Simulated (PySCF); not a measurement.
Gas-phase reaction: TiCl₄.NH₃ = TiCl₄ + NH₃

Method: PySCF energies plus ideal-gas RRHO corrections (1 bar). † marks an energy on the PBE0/def2-TZVP geometry and frequencies; other levels use their own. MP2 and CCSD(T) freeze the core. 6-31G* has spherical d functions here. All species are closed-shell singlets. B3LYP is the form with VWN-RPA correlation. Adducts (TiCl₄.NH₃) have no counterpoise correction, and HF, PBE, BLYP, B3LYP and PBE0 lack dispersion. TiCl₄.NH₃: computed as isolated molecules; such fragments, hydroxides, amides, oligomers or adducts are transient or little studied in the gas. MP2 isn't extrapolated to the basis-set limit; its ΔH°(298 K) is 83.5 kJ in def2-SVP and 64.0 kJ in def2-TZVPP. CCSD(T) isn't extrapolated to the basis-set limit. The harmonic model lacks anharmonicity and excited electronic states, which grow with temperature; levels with a mode under 35 cm⁻¹ are left out. Soft modes under 120 cm⁻¹ make the harmonic entropy rough for TiCl₄.NH₃, TiCl₄. Warning, large T1 diagnostic: TiCl₄, TiCl₄.NH₃ (CCSD(T)/def2-SVP†).

ΔH° and ΔS° at 298 K: B3LYP/def2-TZVP† 45 kJ, 134 J/K; CCSD(T)/def2-SVP† 84 kJ, 134 J/K; HF/6-31G* 85 kJ, 139 J/K; M06-2X/def2-TZVP† 78 kJ, 134 J/K; MP2/def2-TZVPP† 64 kJ, 134 J/K; PBE/def2-SVP 78 kJ, 132 J/K.

Task: With the heat capacities included, give log10 K (1 bar) at 800, 1000, 1400, 1800, 2000 K from B3LYP/def2-TZVP†, CCSD(T)/def2-SVP†, HF/6-31G*, M06-2X/def2-TZVP†, MP2/def2-TZVPP†, PBE/def2-SVP.

Result: 
```csv
T (K),B3LYP/def2-TZVP†,CCSD(T)/def2-SVP†,HF/6-31G*,M06-2X/def2-TZVP†,MP2/def2-TZVPP†,PBE/def2-SVP
800,3.9,1.3,1.6,1.7,2.6,1.6
1000,4.4,2.3,2.6,2.6,3.4,2.5
1400,4.9,3.4,3.7,3.6,4.2,3.5
1800,5.1,3.9,4.3,4.1,4.5,4.0
2000,5.1,4.1,4.5,4.3,4.7,4.1
```
